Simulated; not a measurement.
System: C2HN2, charge 1, singlet. A triplet may lie lower; no result for it is given here. C2HN2+ (SMILES N#CC#[NH+]).
B3LYP-D3(BJ)/def2-TZVP minimum from the program:
```xyz
5

N      0.0000     0.0000    -1.7202
C      0.0000     0.0000    -0.5819
C      0.0000     0.0000     0.7831
N      0.0000     0.0000     1.9386
H      0.0000     0.0000    -2.7359
```
Charge +1, spin multiplicity 1.

Total energies in cc-pVDZ, 18 correlated electrons, 4 frozen orbitals. Open shells are spin-unrestricted; no spin-orbit coupling. Cores are frozen in correlated methods. No relativity. The restricted determinant of C2HN2+ (N#CC#[NH+], singlet) is unstable towards broken spin symmetry in at least one set run.

```
method    program  energy (Eh)  minus CCSDT(Q) (mEh)
--------  -------  -----------  --------------------
HF        unnamed   -184.86092                591.50
MP2       unnamed   -185.41649                 35.93
CCSD      unnamed   -185.42211                 30.31
CCSD(T)   unnamed   -185.44888                  3.54
UCCSD(T)  unnamed   -185.44726                  5.17
CCSDT(Q)  unnamed   -185.45242                  0.00
```

Rough core times of the program's runs on a shared machine: CCSD(T) under 20 s, UCCSD(T) 20 s, CCSDT(Q) 3 min.
